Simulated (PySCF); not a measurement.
Gas-phase reaction: 2 AlCl₂F + 3 AlF₂ → 4 AlClF₂ + Al

Computed with PySCF (xtb for GFN2) and rigid-rotor harmonic-oscillator thermochemistry at 1 bar. The comparison is the NASA 1993 polynomial table, which mixes measured and estimated data. After a fit of one offset per element over all species, the range-separated, M06-2X, PBE0/def2-QZVP and CCSD(T)/def2-TZVPP enthalpies, where run, lie to one side of the table for AlF₂ (+60 kJ/mol): a fault of the table's entry, another state or a shared error of the levels is possible; this was not checked at source. † marks an energy on the PBE0/def2-TZVP geometry and frequencies; other levels use their own. MP2 and CCSD(T) freeze the core. 6-31G* has spherical d functions here. Open shells (unrestricted): AlF₂ (multiplicity 2), Al (multiplicity 2, electronic degeneracy 6); the rest are closed-shell singlets. GFN2 has no spin-polarisation term. Spin-orbit splitting is ignored; it lowers the true energy and changes the entropy of Al. B3LYP is the form with VWN-RPA correlation. For this reaction the table lies outside the span of B3LYP, CCSD(T), M06-2X, MP2, PBE0, r2SCAN, ωB97M-V, ωB97X-V in their largest bases here; which side is off was not settled. MP2 isn't extrapolated to the basis-set limit; its ΔH°(298 K) is -180.3 kJ in def2-SVP and -159.3 kJ in def2-TZVPP. CCSD(T) isn't extrapolated to the basis-set limit; its ΔH°(298 K) is -205.0 kJ in def2-SVP and -188.6 kJ in def2-TZVPP. The harmonic model lacks anharmonicity and excited electronic states, which grow with temperature; levels with a mode under 35 cm⁻¹ are left out. The table's entry may be an old estimate for AlCl₂F, AlF₂, AlClF₂ (not checked at source).

ΔH° and ΔS° at 298 K: table -2 kJ, -60 J/K; B3LYP/6-31G* -182 kJ, -58 J/K; CCSD(T)/def2-SVP† -205 kJ, -58 J/K; GFN2-xTB 103 kJ, -64 J/K; MP2/def2-SVP† -180 kJ, -58 J/K.

**Question.** With the heat capacities included, give log10 K at 600, 800, 1600, 2000, 2500 K for each.

**Answer.** 
```tsv
T (K)	table	B3LYP/6-31G*	CCSD(T)/def2-SVP†	GFN2-xTB	MP2/def2-SVP†
600	-2.9	12.9	14.9	-12.3	12.8
800	-2.8	9.0	10.5	-9.9	8.9
1600	-2.6	3.4	4.1	-6.3	3.3
2000	-2.5	2.3	2.9	-5.6	2.2
2500	-2.4	1.4	1.9	-4.9	1.4
```
Ten kJ in ΔG° is worth 0.87 decades in K at 600 K and 0.21 at 2500 K. Holding ΔH° and ΔS° at their 298 K values would give -3.1 (table), 0.8 (B3LYP/6-31G*), 1.3 (CCSD(T)/def2-SVP†) at 2500 K.
